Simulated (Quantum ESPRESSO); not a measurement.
```yaml
crystal:
  lattice:
    - [3.84073, 2.21744, 2.58861]
    - [-3.84073, 2.21744, 2.58861]
    - [0.00000, -4.43489, 2.58861]
  atoms:
    - { symbol: Rb, position: [0.50000, 0.50000, 0.50000] }
    - { symbol: Bi, position: [0.00000, 0.00000, 0.00000] }
    - { symbol: F, position: [0.20823, 0.92507, 0.33685] }
    - { symbol: F, position: [0.79177, 0.07493, 0.66315] }
    - { symbol: F, position: [0.33685, 0.20823, 0.92507] }
    - { symbol: F, position: [0.66315, 0.79177, 0.07493] }
    - { symbol: F, position: [0.92507, 0.33685, 0.20823] }
    - { symbol: F, position: [0.07493, 0.66315, 0.79177] }
```
Geometry: a computed entry of the Materials Project; it was not checked against measured cells. It is RbBiF6 in R-3; whether this form has been observed was not checked. Stability against distortions was not tested.

A lattice sum over point charges, one formal value an element (Rb +1, Bi +5, F -1), with no Sternheimer factor, costs far less than a self-consistent run. Taken along the main axis of each site's self-consistent tensor, it gives:

```csv
site,"V along that axis, point charges (a.u.)"
Rb (atom 1),0.020
Bi (atom 2),-0.002
"F (atoms 3, 4, 5, 6, 7, 8)",0.164
```

### Question
How do the values of a PBE PAW density (pw.x of a modified build of Quantum ESPRESSO, JTH datasets) with the all-electron reconstruction of Petrilli and co-workers compare?

### Answer
```tsv
site	Vzz, PAW (a.u.)	PAW over point charges
Rb	0.315	16
Bi	-0.656	–
F	1.901	12
```
  Cores are frozen. Against all-electron runs on small test molecules, this scheme's |Vzz| missed by −6 to +4 % (−29 % in KF) on F. Rb, Bi had no test against all-electron runs. Spin–orbit coupling is left out, a limit on Bi.
